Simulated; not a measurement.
Cell A: a slab of Ga2O3 (C2/m) cut along (001), 20 atoms, oblique cell of 6.42 × 3.08 Å (19.2 Å²), symmetry C2/m within 0.02 Å, 10.3 Å thick under 16 Å of vacuum, in-plane vectors held at the crystal's; planes from bottom to top: (O | Ga2O | O) × 4; all atoms within 0.5 Å of the crystal's sites, in a cell too small to show a reconstruction; spin state with PBE: run without spin, k-point mesh 5×10×1.
```xyz
20
Lattice="6.4151 0.0000 0.0000 -0.7410 2.9929 0.0000 0.0000 0.0000 26.1741" Properties=species:S:1:pos:R:3 pbc="T T T"
Ga     5.7456     1.4225     8.8288
Ga     1.1234     0.2781    11.3225
Ga     3.7066     2.5058    11.8630
Ga     2.4924     2.2053     8.8858
Ga     4.2041     1.0408    14.8516
Ga     5.2561     2.8894    17.3453
Ga     2.0941     2.1066    17.2883
Ga     0.8800     1.8061    14.3111
O      3.6691     0.9084     8.4226
O      3.0858     0.7640    11.4969
O      5.0076     2.8279    10.5590
O      1.0622     1.8512     9.9349
O      0.4920     1.7100    12.4992
O      5.7342     3.0078     7.9261
O      2.2417     0.5550    14.6772
O      1.6585     0.4106    17.7515
O      3.5244     2.4607    16.2392
O      5.9940     1.4840    15.6151
O      5.2674     1.3040    18.2480
O      4.0946     2.6019    13.6749
```

Cell B: a slab of Ga2O3 (C2/m) cut along (100), 20 atoms, rectangular cell of 3.08 × 5.88 Å (18.1 Å²), symmetry P2₁/m within 0.02 Å, 10.2 Å thick under 16 Å of vacuum, in-plane vectors held at the crystal's; planes from bottom to top: GaO2 | Ga | O2 | Ga | GaO2 × 2 | Ga | O2 | Ga | GaO2; all atoms within 0.5 Å of the crystal's sites, so no reconstruction; spin state with PBE: run without spin, k-point mesh 10×5×1.
```xyz
20
Lattice="3.0833 0.0000 0.0000 0.0000 5.8776 0.0000 0.0000 0.0000 26.2453" Properties=species:S:1:pos:R:3 pbc="T T T"
Ga     0.0000     3.6035    11.9733
Ga     1.5417     5.1774    14.2720
Ga     1.5417     0.7384    11.2681
Ga     0.0000     2.1649    14.9772
Ga     1.5417     2.1779    17.9276
Ga     0.0000     0.7253     8.3177
Ga     0.0000     5.1097    17.3245
Ga     1.5417     3.6712     8.9208
O      1.5417     2.2008    16.0052
O      0.0000     0.7024    10.2401
O      1.5417     4.9811    12.1967
O      0.0000     3.7998    14.0486
O      0.0000     0.5221    14.1279
O      1.5417     2.3812    12.1175
O      0.0000     3.6826     9.9912
O      1.5417     5.0983    16.2541
O      0.0000     3.4423    18.2146
O      1.5417     5.3385     8.0307
O      1.5417     1.9951     8.0491
O      0.0000     0.9081    18.1962
```

Cell C: a slab of Ga2O3 (C2/m) cut along (010), 80 atoms, oblique cell of 12.45 × 5.88 Å (71.1 Å²), symmetry P2/c within 0.02 Å, 11.0 Å thick under 16 Å of vacuum, in-plane vectors held at the crystal's; planes from bottom to top: Ga4O6 × 8; all atoms within 0.5 Å of the crystal's sites, so no reconstruction; spin state with PBE: run without spin, k-point mesh 2×4×1.
```xyz
80
Lattice="12.4542 0.0000 0.0000 -1.3923 5.7103 0.0000 0.0000 0.0000 26.7916" Properties=species:S:1:pos:R:3 pbc="T T T"
Ga     3.3078     3.9574     9.4006
Ga     1.4344     1.8335     8.3078
Ga     4.4327     1.0297     8.2455
Ga    -0.0974     4.5133     9.4222
Ga     9.6275     3.8768     8.3078
Ga     7.7541     1.7529     9.4006
Ga    11.1593     1.1970     9.4222
Ga     6.6292     4.6807     8.2455
O     -1.1102     4.2488     7.9164
O      5.7592     1.5167     9.4620
O      3.2265     2.3439     7.9091
O      1.3690     3.2900     9.5952
O      1.9552     0.5511     9.6425
O      2.9665     5.0262     7.8930
O      5.3027     4.1936     9.4620
O     12.1721     1.4616     7.9164
O      9.6929     2.4203     9.5952
O      7.8354     3.3664     7.9091
O      8.0954     0.6842     7.8930
O      9.1067     5.1592     9.6425
Ga     3.2959     3.9309    12.5703
Ga     1.5648     1.7763    11.1752
Ga     4.8724     1.1971    11.0979
Ga     0.0043     4.5225    12.5854
Ga     9.4971     3.9341    11.1752
Ga     7.7660     1.7794    12.5703
Ga    11.0575     1.1879    12.5854
Ga     6.1895     4.5132    11.0979
O     -1.0213     4.2445    11.0623
O      5.8270     1.4894    12.6540
O      3.4703     2.4811    11.0644
O      1.3938     3.2309    12.6174
O      1.8970     0.6019    12.6784
O      3.0669     5.0962    11.0247
O      5.2349     4.2210    12.6540
O     12.0832     1.4658    11.0623
O      9.6681     2.4794    12.6174
O      7.5916     3.2292    11.0644
O      7.9950     0.6141    11.0247
O      9.1649     5.1084    12.6784
Ga     3.2700     3.9341    15.6163
Ga     1.5389     1.7794    14.2213
Ga     4.8305     1.1879    14.2062
Ga    -0.0376     4.5132    15.6936
Ga     9.5230     3.9309    14.2213
Ga     7.7919     1.7763    15.6163
Ga    11.0995     1.1971    15.6936
Ga     6.2314     4.5225    14.2062
O     -0.9922     4.2210    14.1375
O      5.8561     1.4658    15.7293
O      3.4410     2.4794    14.1741
O      1.3645     3.2292    15.7271
O      1.7679     0.6141    15.7669
O      2.9378     5.1084    14.1131
O      5.2058     4.2445    15.7293
O     12.0541     1.4894    14.1375
O      9.6974     2.4811    15.7271
O      7.6209     3.2309    14.1741
O      8.1241     0.6019    14.1131
O      9.2940     5.0962    15.7669
Ga     3.4004     3.8768    18.4837
Ga     1.5270     1.7529    17.3909
Ga     4.9323     1.1970    17.3693
Ga     0.4021     4.6807    18.5461
Ga     9.5349     3.9574    17.3909
Ga     7.6615     1.8335    18.4837
Ga    10.6598     1.0297    18.5461
Ga     6.1296     4.5133    17.3693
O     -0.9244     4.1936    17.3296
O      5.9450     1.4616    18.8752
O      3.4658     2.4203    17.1964
O      1.6083     3.3664    18.8825
O      1.8683     0.6842    18.8986
O      2.8796     5.1592    17.1491
O      5.1169     4.2488    18.8752
O     11.9863     1.5167    17.3296
O      9.4536     2.3439    18.8825
O      7.5961     3.2900    17.1964
O      8.1823     0.5511    17.1491
O      9.1936     5.0262    18.8986
```

Plane-wave PAW calculations with the program, its default PAW set, cutoff 500 eV. The structures are at rest with PBE, within the held lattices; other levels are single points on them. Neutral cells; Fermi-Dirac smearing of at most 0.05 eV in the solids, energies taken to zero width. The lattices are those relaxed with PBE, so at other levels the solids can be strained. Larger cells are relaxed from a start prepared with the learned potential CHGNet, on a coarser mesh till forces fall under 0.03 eV/Å, which some starts already meet. No structure search was made; lower ones may exist. No correction for cell size. The runs are scalar-relativistic, without spin-orbit coupling. A dispersion term ran beside these levels; it doesn't touch the electrons. Gaps are highest filled to lowest empty Kohn-Sham level on the run's k-point mesh, states of defects and surfaces included; edges off the mesh make the true gap smaller, and under 0.08 eV counts as none; a gap is called direct where the least direct separation is within 0.02 eV of it.

**Question.** Put the candidates in order of band gap (eV), lowest first, for r2SCAN.

**Answer.** C (1.67), A (1.80), B (2.65)
